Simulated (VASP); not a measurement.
# A VASP study of La2CdAu2 (PBEsol + D3(BJ)): structure first, properties next

What structure and properties does PBEsol + D3(BJ) give La2CdAu2, and how near are they to the measured ones? The steps: relaxing cell and atoms (PBEsol + D3(BJ)), second relaxation, single point with fields (PBEsol + D3(BJ)), band structure (PBEsol + D3(BJ)), total and projected DOS (PBEsol + D3(BJ)), field gradients at the nuclei (PBEsol + D3(BJ)) and total energy, forces and stress (PBEsol + D3(BJ)), changed input. The start is a computed cell from the Materials Project.

Calculated with VASP 6.6.1; PBEsol with D3(BJ); plane waves and PAW (La, Cd, Au).

Experimental background.

“Antiferromagnetic ordering in heavy fermion system Ce2Au2Cd” (2005, arxiv:cond-mat/0509703) quotes from earlier work for La2Au2Cd, tetragonal Mo2FeB2 type (previously reported sample): lattice constant a 809.2 ± 0.1 pm [previously reported value quoted from earlier work; this paper's own cell constants agree …]; lattice constant c 400.27 ± 0.09 pm [previously reported value quoted from earlier work; this paper's own cell constants agree …].

### Step 1. The structure

Before any relaxation, the start is as follows. It takes space group P4/mbm (No. 127, tetragonal). The conventional cell has a = 8.155 Å, b = 8.155 Å, c = 4.003 Å, α = 90.00°, β = 90.00°, γ = 90.00°. La has 6 Au at 3.05 to 3.18 Å nearest. Cd has 4 Au at 3.21 Å nearest. Nearest to Au lie 1 Au at 2.96 Å and 6 La at 3.05 to 3.18 Å and 2 Cd at 3.21 Å. Farther neighbours are not listed.

Structure file:

```xyz
10
Lattice="8.1551 0.0000 0.0000 0.0000 8.1551 0.0000 0.0000 0.0000 4.0034" Properties=species:S:1:pos:R:3 pbc="T T T"
La    5.4802    1.4026    2.0017
La    2.6749    6.7525    2.0017
La    1.4026    2.6749    2.0017
La    6.7525    5.4802    2.0017
Cd    0.0000    0.0000    0.0000
Cd    4.0776    4.0776    0.0000
Au    1.0457    5.1233    0.0000
Au    7.1094    3.0318    0.0000
Au    5.1233    7.1094    0.0000
Au    3.0318    1.0457    0.0000
```

### Step 2. Relaxing cell and atoms (PBEsol + D3(BJ))

The start need not lie at this functional's minimum. ISIF = 3 frees volume, shape and positions, and EDIFFG sets the threshold on forces and stress at which the search stops. PBEsol restores the gradient expansion of exchange and is tuned for the cells of solids. A dispersion term adds the long-range attraction that semilocal functionals lack. D3 with Becke-Johnson damping keeps a finite attraction at short range.

File INCAR:

```
SYSTEM = La2CdAu2
PREC = Accurate
ENCUT = 400
EDIFF = 1E-06
NELM = 100
ISMEAR = 1
SIGMA = 0.2
LREAL = .FALSE.
ALGO = Normal
GGA = PS
IVDW = 12
NBANDS = 69
LASPH = .TRUE.
LORBIT = 11
LWAVE = .FALSE.
LCHARG = .FALSE.
KPAR = 4
NCORE = 2
IBRION = 2
NSW = 60
ISIF = 3
EDIFFG = -0.01
```

File POSCAR:

```
La2CdAu2
1.0
    8.1551207900      0.0000000000      0.0000000000
    0.0000000000      8.1551207900      0.0000000000
    0.0000000000      0.0000000000      4.0033819100
La Cd Au
4 2 4
Direct
    0.6719936100      0.1719936100      0.5000000000
    0.3280063900      0.8280063900      0.5000000000
    0.1719936100      0.3280063900      0.5000000000
    0.8280063900      0.6719936100      0.5000000000
    0.0000000000      0.0000000000      0.0000000000
    0.5000000000      0.5000000000      0.0000000000
    0.1282306400      0.6282306400      0.0000000000
    0.8717693600      0.3717693600      0.0000000000
    0.6282306400      0.8717693600      0.0000000000
    0.3717693600      0.1282306400      0.0000000000
```

File KPOINTS:

```
Automatic mesh
0
Gamma
3 3 6
0 0 0
```

Potentials, in the order of the species: La, Cd and Au (PBE family, release 64).

Launch:

```console
$ mpirun -np 8 vasp_std
```

Output:

```text
[banner, memory and clock lines left out]
running    8 mpi-ranks, on    1 nodes
 distrk:  each k-point on    2 cores,    4 groups
 distr:  one band on    2 cores,    1 groups

 POSCAR found type information on POSCAR LaCdAu
 POSCAR found :  3 types and      10 ions
|                                                                             |
|               ----> ADVICE to this user running VASP <----                  |
|                                                                             |
|     You enforced a specific xc type in the INCAR file but a different       |
|     [... a line on the potential file left out ...]
|     I HOPE YOU KNOW WHAT YOU ARE DOING!                                     |
|                                                                             |

 LDA part: xc-table for (Slater+PW92), standard interpolation
 POSCAR, INCAR and KPOINTS ok, starting setup
 FFT: planning ... GRIDC
 FFT: planning ... GRID_SOFT
 FFT: planning ... GRID
 WAVECAR not read
 entering main loop
       N       E                     dE             d eps       ncg     rms          rms(c)
DAV:   1     0.124566633447E+04    0.12457E+04   -0.36126E+04  1664   0.193E+03
DAV:   2     0.318344804149E+03   -0.92732E+03   -0.84410E+03  1960   0.413E+02
DAV:   3     0.467425655949E+02   -0.27160E+03   -0.25901E+03  2200   0.224E+02
DAV:   4    -0.357965437943E+02   -0.82539E+02   -0.78039E+02  2926   0.104E+02
DAV:   5    -0.500037293773E+02   -0.14207E+02   -0.13803E+02  3072   0.493E+01    0.154E+01
DAV:   6    -0.470600362240E+02    0.29437E+01   -0.79885E+01  2920   0.411E+01    0.982E+00
DAV:   7    -0.467369489175E+02    0.32309E+00   -0.87214E+00  2912   0.183E+01    0.389E+00
DAV:   8    -0.466376152337E+02    0.99334E-01   -0.15625E+00  2888   0.610E+00    0.153E+00
DAV:   9    -0.466272584933E+02    0.10357E-01   -0.21999E-01  3008   0.248E+00    0.519E-01
DAV:  10    -0.466275637705E+02   -0.30528E-03   -0.29130E-02  3200   0.975E-01    0.256E-01
DAV:  11    -0.466271163215E+02    0.44745E-03   -0.75082E-03  3064   0.553E-01    0.747E-02
DAV:  12    -0.466272050438E+02   -0.88722E-04   -0.90501E-04  2984   0.158E-01    0.299E-02
DAV:  13    -0.466272384849E+02   -0.33441E-04   -0.26281E-04  3240   0.825E-02    0.193E-02
DAV:  14    -0.466272535528E+02   -0.15068E-04   -0.80739E-05  2920   0.342E-02    0.147E-02
DAV:  15    -0.466272673715E+02   -0.13819E-04   -0.78734E-05  2384   0.305E-02    0.617E-03
DAV:  16    -0.466272678874E+02   -0.51591E-06   -0.15285E-05  2232   0.195E-02    0.337E-03
DAV:  17    -0.466272692767E+02   -0.13893E-05   -0.85340E-06  2072   0.129E-02    0.746E-04
DAV:  18    -0.466272695441E+02   -0.26738E-06   -0.17368E-06  1560   0.907E-03
   1 F= -.51619451E+02 E0= -.51616069E+02  d E =-.516195E+02
 curvature:   0.00 expect dE= 0.000E+00 dE for cont linesearch  0.000E+00
 trial: gam= 0.00000 g(F)=  0.106E-02 g(S)=  0.152E+01 ort = 0.000E+00 (trialstep = 0.100E+01)
 search vector abs. value=  0.153E+01
 bond charge predicted
       N       E                     dE             d eps       ncg     rms          rms(c)
DAV:   1    -0.727702922655E+02   -0.26143E+02   -0.57988E+02  1964   0.128E+02    0.339E+01
DAV:   2    -0.482688833935E+02    0.24501E+02   -0.11004E+02  2688   0.723E+01    0.898E+00
DAV:   3    -0.464088862684E+02    0.18600E+01   -0.78687E+00  2622   0.198E+01    0.467E+00
DAV:   4    -0.459773858053E+02    0.43150E+00   -0.50190E+00  2848   0.109E+01    0.186E+00
DAV:   5    -0.459295062912E+02    0.47880E-01   -0.69767E-01  3185   0.523E+00    0.117E+00
DAV:   6    -0.459437829699E+02   -0.14277E-01   -0.69390E-02  3088   0.120E+00    0.607E-01
DAV:   7    -0.459465368003E+02   -0.27538E-02   -0.36610E-02  3153   0.104E+00    0.288E-01
DAV:   8    -0.459494891790E+02   -0.29524E-02   -0.16747E-02  3184   0.615E-01    0.120E-01
DAV:   9    -0.459499894418E+02   -0.50026E-03   -0.28502E-03  3256   0.231E-01    0.499E-02
DAV:  10    -0.459501707515E+02   -0.18131E-03   -0.11603E-03  3248   0.120E-01    0.238E-02
DAV:  11    -0.459502156226E+02   -0.44871E-04   -0.31290E-04  3208   0.699E-02    0.125E-02
DAV:  12    -0.459502276332E+02   -0.12011E-04   -0.12528E-04  3024   0.483E-02    0.317E-03
DAV:  13    -0.459502298986E+02   -0.22653E-05   -0.26899E-05  2256   0.224E-02    0.124E-03
DAV:  14    -0.459502308383E+02   -0.93974E-06   -0.77861E-06  1504   0.140E-02
   2 F= -.51799059E+02 E0= -.51799546E+02  d E =-.179608E+00
[... from here on, the cycles between the ionic steps are left out ...]
   3 F= -.52088436E+02 E0= -.52087429E+02  d E =-.468985E+00
   4 F= -.52088383E+02 E0= -.52087427E+02  d E =-.468932E+00
   5 F= -.52092629E+02 E0= -.52091754E+02  d E =-.424551E-02
   6 F= -.52095364E+02 E0= -.52094433E+02  d E =-.698099E-02
   7 F= -.52095477E+02 E0= -.52094498E+02  d E =-.709387E-02
   8 F= -.52096930E+02 E0= -.52095608E+02  d E =-.145319E-02
   9 F= -.52096995E+02 E0= -.52095572E+02  d E =-.151815E-02
  10 F= -.52097930E+02 E0= -.52096297E+02  d E =-.934891E-03
  11 F= -.52098007E+02 E0= -.52096310E+02  d E =-.101126E-02
  12 F= -.52098015E+02 E0= -.52096291E+02  d E =-.101916E-02
  13 F= -.52098134E+02 E0= -.52096416E+02  d E =-.119214E-03
 trial-energy change:   -0.000119  1 .order   -0.000112   -0.000128   -0.000096
 step:   3.1745(harm=  3.1745)  dis= 0.00323  next Energy=   -52.098271 (dE=-0.256E-03)
 bond charge predicted
       N       E                     dE             d eps       ncg     rms          rms(c)
DAV:   1    -0.466274787412E+02    0.20440E-02   -0.12976E-01  2176   0.136E+00    0.104E-01
DAV:   2    -0.466283470846E+02   -0.86834E-03   -0.11083E-02  2680   0.592E-01    0.493E-02
DAV:   3    -0.466283662491E+02   -0.19164E-04   -0.42642E-04  2920   0.129E-01    0.301E-02
DAV:   4    -0.466283619816E+02    0.42676E-05   -0.70686E-05  2768   0.417E-02    0.157E-02
DAV:   5    -0.466283650523E+02   -0.30707E-05   -0.25261E-05  2744   0.198E-02    0.774E-03
DAV:   6    -0.466283662089E+02   -0.11566E-05   -0.29243E-06  1600   0.105E-02    0.297E-03
DAV:   7    -0.466283665957E+02   -0.38680E-06   -0.44207E-07  1096   0.665E-03
  14 F= -.52098341E+02 E0= -.52096641E+02  d E =-.326018E-03
 curvature:  -1.93 expect dE=-0.731E-04 dE for cont linesearch -0.934E-05
 trial: gam= 0.03802 g(F)=  0.109E-04 g(S)=  0.270E-04 ort = 0.308E-04 (trialstep = 0.127E+01)
 search vector abs. value=  0.405E-04
 reached required accuracy - stopping structural energy minimisation
```

Elapsed: 2.9 min, on 8 MPI ranks of Intel Xeon 6975P-C (Granite Rapids), shared host; peak memory 2.2 GiB; 18 min of CPU time.

Lines that name or quote the potential files are left out of all logs, and their timing lines are given in words.

From OUTCAR (step 2):

```text
ion  position               nearest neighbor table
   1  0.672  0.172  0.500-   8 3.05   8 3.05  10 3.18   9 3.18   9 3.18  10 3.18   6 3.62   6 3.62
                             5 3.62   5 3.62
   2  0.328  0.828  0.500-   7 3.05   7 3.05  10 3.18   9 3.18   9 3.18  10 3.18   6 3.62   6 3.62
                             5 3.62   5 3.62
   3  0.172  0.328  0.500-  10 3.05  10 3.05   7 3.18   7 3.18   8 3.18   8 3.18   6 3.62   6 3.62
                             5 3.62   5 3.62
   4  0.828  0.672  0.500-   9 3.05   9 3.05   7 3.18   7 3.18   8 3.18   8 3.18   6 3.62   6 3.62
                             5 3.62   5 3.62
   5  0.000  0.000  0.000-   7 3.21   8 3.21   9 3.21  10 3.21   1 3.62   2 3.62   3 3.62   4 3.62
                             1 3.62   2 3.62   3 3.62   4 3.62
   6  0.500  0.500  0.000-   7 3.21   8 3.21   9 3.21  10 3.21   1 3.62   2 3.62   3 3.62   4 3.62
                             1 3.62   2 3.62   3 3.62   4 3.62
   7  0.128  0.628  0.000-   8 2.96   2 3.05   2 3.05   3 3.18   4 3.18   3 3.18   4 3.18   5 3.21
                             6 3.21
   8  0.872  0.372  0.000-   7 2.96   1 3.05   1 3.05   3 3.18   4 3.18   3 3.18   4 3.18   5 3.21
                             6 3.21
   9  0.628  0.872  0.000-  10 2.96   4 3.05   4 3.05   2 3.18   1 3.18   2 3.18   1 3.18   5 3.21
                             6 3.21
  10  0.372  0.128  0.000-   9 2.96   3 3.05   3 3.05   2 3.18   1 3.18   2 3.18   1 3.18   5 3.21
                             6 3.21

  LATTYP: Found a simple tetragonal cell.
 ALAT       =     8.1551207900
 C/A-ratio  =     0.4909040605

 Subroutine GETGRP returns: Found 16 space group operations
 (whereof  8 operations were pure point group operations)

The static configuration has the point symmetry C_4h.
 The point group associated with its full space group is D_4h.

 Found     12 irreducible k-points:

   k-points           NKPTS =     12   k-points in BZ     NKDIM =     12   number of bands    NBANDS=     69

   dimension x,y,z NGX =    54 NGY =   54 NGZ =   28
   dimension x,y,z NGXF=   108 NGYF=  108 NGZF=   56

   ENCUT  =  400.0 eV  29.40 Ry    5.42 a.u.  13.30 13.30  6.53*2*pi/ulx,y,z

   NELECT =     112.0000    total number of electrons

 k-points in reciprocal lattice and weights: Automatic mesh
   0.00000000  0.00000000  0.00000000       0.019
   0.33333333  0.00000000  0.00000000       0.074
   0.33333333  0.33333333  0.00000000       0.074
   0.00000000  0.00000000  0.16666667       0.037
   0.33333333  0.00000000  0.16666667       0.148
   0.33333333  0.33333333  0.16666667       0.148
   0.00000000  0.00000000  0.33333333       0.037
   0.33333333  0.00000000  0.33333333       0.148
   0.33333333  0.33333333  0.33333333       0.148
   0.00000000  0.00000000  0.50000000       0.019
   0.33333333  0.00000000  0.50000000       0.074
   0.33333333  0.33333333  0.50000000       0.074

 Edisp (eV)   -5.46861

 average (electrostatic) potential at core
       1 -95.8759       2 -95.8759       3 -95.8759       4 -95.8759       5 -33.5371
       6 -33.5371       7 -66.2602       8 -66.2602       9 -66.2602      10 -66.2602

 E-fermi :   8.0539

 k-point     1 :       0.0000    0.0000    0.0000
  band No.  band energies     occupation
    ...
     51       5.1435      2.00000
     52       5.9077      2.00000
     53       7.0452      2.00000
     54       7.0452      2.00000
     55       7.1159      2.00000
     56       8.3168     -0.06874
     57       8.8168     -0.00000
     58       8.8328     -0.00000
     59       9.1209     -0.00000
     60       9.1443     -0.00000
    ...

 k-point     2 :       0.3333    0.0000    0.0000
  band No.  band energies     occupation
    ...
     50       4.8321      2.00000
     51       5.3351      2.00000
     52       5.4234      2.00000
     53       6.5593      2.00000
     54       7.5935      2.00535
     55       8.1549      0.25486
     56       8.1841      0.11698
     57       8.5738     -0.00147
     58       8.9025     -0.00000
     59       9.0991     -0.00000
    ...

 k-point     3 :       0.3333    0.3333    0.0000
  band No.  band energies     occupation
    ...
     52       5.8476      2.00000
     53       7.3376      2.00001
     54       7.6238      2.00953
     55       8.0527      1.01048
     56       8.0931      0.67593
     57       8.5398     -0.00316
     58       8.9308     -0.00000
     59       9.1226     -0.00000
     60       9.1631     -0.00000
     61       9.3747     -0.00000
    ...

 Edisp (eV)   -5.46997

  Total       0.01870     0.01870     0.06994     0.00000     0.00000     0.00000
  in kB       0.12279     0.12279     0.45932     0.00000     0.00000     0.00000
  external pressure =        0.23 kB  Pullay stress =        0.00 kB

  energy-cutoff  :      400.00
  volume of cell :      243.96
      direct lattice vectors                 reciprocal lattice vectors
     7.985028410 -0.000000000  0.000000000     0.125234370 -0.000000000  0.000000000
    -0.000000000  7.985028410  0.000000000     0.000000000  0.125234370  0.000000000
    -0.000000000 -0.000000000  3.826186405    -0.000000000 -0.000000000  0.261356843

 POSITION                                       TOTAL-FORCE (eV/Angst)
 -----------------------------------------------------------------------------------
      5.37830      1.38579      1.91309         0.002516      0.002516      0.000000
      2.60673      6.59924      1.91309        -0.002516     -0.002516     -0.000000
      1.38579      2.60673      1.91309         0.002516     -0.002516     -0.000000
      6.59924      5.37830      1.91309        -0.002516      0.002516      0.000000
      0.00000      0.00000      0.00000         0.000000     -0.000000     -0.000000
      3.99251      3.99251      0.00000         0.000000     -0.000000     -0.000000
      1.01718      5.00970      0.00000        -0.004694     -0.004694     -0.000000
      6.96785      2.97533      0.00000         0.004694      0.004694      0.000000
      5.00970      6.96785      3.82619        -0.004694      0.004694      0.000000
      2.97533      1.01718      0.00000         0.004694     -0.004694     -0.000000
 -----------------------------------------------------------------------------------
    total drift:                                0.000000      0.000000      0.000000

  FREE ENERGIE OF THE ION-ELECTRON SYSTEM (eV)
  ---------------------------------------------------
  free  energy   TOTEN  =       -52.0983406161 eV

  energy  without entropy=      -52.0932411581  energy(sigma->0) =      -52.09664080

 reached required accuracy - stopping structural energy minimisation

 total charge
# of ion       s       p       d       f       tot
--------------------------------------------------
    1        2.068   5.604   0.792   0.147   8.611
    2        2.068   5.604   0.792   0.147   8.611
    3        2.068   5.604   0.792   0.147   8.611
    4        2.068   5.604   0.792   0.147   8.611
    5        0.560   0.296   9.459   0.000  10.315
    6        0.560   0.296   9.459   0.000  10.315
    7        0.810   0.357   8.629   0.000   9.796
    8        0.810   0.357   8.629   0.000   9.796
    9        0.810   0.357   8.629   0.000   9.796
   10        0.810   0.357   8.629   0.000   9.796
--------------------------------------------------
tot         12.630  24.435  56.605   0.587  94.256

[... 3 further parts left out ...]
```

The k-mesh is coarse for a metal. The PAW data sets were made with PBE, which is usual practice but a small mismatch for other functionals. After so large a change of volume the plane waves of the start cell no longer fit, so the final stress carries a basis-set error. Dispersion corrections of this kind ignore metallic screening and tend to overbind metals. The run keeps the 16 symmetry operations of its start, so it cannot find a distortion of lower symmetry.

Step by step:

| step | energy less that of the first step (eV) | largest force (eV/Å) | pressure (GPa) | volume (Å³) |
| --- | --- | --- | --- | --- |
| 1 | 0.0000 | 0.0740 | -6.16 | 266.25 |
| 2 | -0.1796 | 0.1797 | 6.49 | 228.72 |
| 3 | -0.4690 | 0.0914 | -0.04 | 244.08 |
| 4 | -0.4689 | 0.0939 | 0.12 | 243.65 |
| 5 | -0.4732 | 0.0549 | 0.12 | 243.62 |
| 6 | -0.4759 | 0.0639 | 0.12 | 243.58 |
| 7 | -0.4760 | 0.0808 | 0.12 | 243.57 |
| 8 | -0.4775 | 0.0559 | -0.13 | 244.34 |
| 9 | -0.4775 | 0.0488 | -0.21 | 244.56 |
| 10 | -0.4785 | 0.0216 | -0.06 | 244.19 |
| 11 | -0.4786 | 0.0260 | -0.02 | 244.08 |
| 12 | -0.4786 | 0.0282 | 0.00 | 244.04 |
| 13 | -0.4787 | 0.0207 | 0.01 | 244.02 |
| 14 | -0.4789 | 0.0066 | 0.02 | 243.96 |

| conventional cell, symmetrised | before | after | change |
| --- | --- | --- | --- |
| a (Å) | 8.155 | 7.985 | -2.1 % |
| b (Å) | 8.155 | 7.985 | -2.1 % |
| c (Å) | 4.003 | 3.826 | -4.4 % |
| volume (Å³/atom) | 26.62 | 24.40 | -8.4 % |

The atoms that moved most (Å, as changes of fractional coordinates times the final cell):

| atom | dx | dy | dz | length |
| --- | --- | --- | --- | --- |
| La1 | 0.012 | 0.012 | 0.000 | 0.018 |
| La3 | 0.012 | -0.012 | 0.000 | 0.018 |
| La2 | -0.012 | -0.012 | 0.000 | 0.018 |
| La4 | -0.012 | 0.012 | 0.000 | 0.018 |
| Au10 | 0.007 | -0.007 | 0.000 | 0.010 |
| Au8 | 0.007 | 0.007 | 0.000 | 0.010 |
| Au7 | -0.007 | -0.007 | 0.000 | 0.010 |
| Au9 | -0.007 | 0.007 | 0.000 | 0.010 |

The relaxed structure:

```cif
data_structure
_symmetry_space_group_name_H-M 'P 1'
_symmetry_Int_Tables_number 1
_cell_length_a 7.9850
_cell_length_b 7.9850
_cell_length_c 3.8262
_cell_angle_alpha 90.000
_cell_angle_beta 90.000
_cell_angle_gamma 90.000
_cell_volume 243.96
loop_
_atom_site_label
_atom_site_type_symbol
_atom_site_fract_x
_atom_site_fract_y
_atom_site_fract_z
_atom_site_occupancy
La1 La 0.67355 0.17355 0.50000 1
La2 La 0.32645 0.82645 0.50000 1
La3 La 0.17355 0.32645 0.50000 1
La4 La 0.82645 0.67355 0.50000 1
Cd5 Cd 0.00000 0.00000 0.00000 1
Cd6 Cd 0.50000 0.50000 0.00000 1
Au7 Au 0.12739 0.62739 0.00000 1
Au8 Au 0.87261 0.37261 0.00000 1
Au9 Au 0.62739 0.87261 0.00000 1
Au10 Au 0.37261 0.12739 0.00000 1
```

This step gave:

| Quantity | Value |
| --- | --- |
| electrons | 112 |
| bands | 69 |
| irreducible k-points | 12 |
| symmetry operations | 16 |
| free energy (TOTEN) | -52.0983 eV |
| energy at zero smearing | -52.0966 eV |
| Fermi energy | 8.054 eV |
| pressure | 0.02350 GPa |
| metallic | yes |
| SCF cycles over all ionic steps | 113 |

It ends with a largest force of 0.007 eV/Å and a pressure of 0.02 GPa.

(Part 1 of 5 ends here.)

[Lines on the potential files, build, host, timing and source positions are cut from VASP's logs without a mark.]

[Logs are printed without paths, hosts, clocks, repeated set-up lines and the standing remarks that a program may print on its own settings, such as how far it seeks lower states.]

[Hosts, paths, dates, database ids (printed as entryN), source tags and the programs' standing remarks are cut or masked in the printed files.]

[A measured line is paired with the nearest computed mode of its activity, which favours agreement.]

[In band tables of VASP the shares of atoms and orbitals are scaled to a sum of 1 inside the atoms' spheres.]
